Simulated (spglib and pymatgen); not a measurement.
**Sm₂Te₄O₁₁ structure problem**

Space group C2/c (No. 15); a = 12.536 Å, b = 5.194 Å, c = 16.259 Å, α = 90.00°, β = 105.62°, γ = 90.00°

```tsv
atom	site	symmetry	x	y	z
Sm	8f	1	0.1181	0.2466	0.0370
Te	8f	1	0.1296	0.2192	0.3727
Te	8f	1	0.3794	0.2771	0.2995
O	4e	2	0.0000	0.6513	0.2500
O	8f	1	0.0718	0.3831	0.4538
O	8f	1	0.1466	0.4468	0.1698
O	8f	1	0.2477	0.0669	0.6275
O	8f	1	0.0245	0.0890	0.5987
O	8f	1	0.2923	0.4589	0.0557
```

Primitive lattice vectors (Å):
```
 6.2682  -2.5971   0.0000
 6.2682   2.5971   0.0000
-4.3775   0.0000  15.6585
```

Compute the reciprocal basis b1, b2, b3 (a_i·b_j = 2π δ_ij).

rows in 1/Å:
```
 0.5012  -1.2096   0.1401
 0.5012   1.2096   0.1401
 0.0000   0.0000   0.4013
```

Zone volume 0.4865 Å⁻³.

How many irreducible k-points remain of a Γ-centred 6×6×2 mesh, with time reversal?

26 of 72.

Coordinates from mp-3073 of the Materials Project (computed, not measured). Analysis: spglib and pymatgen, 0.01 Å.
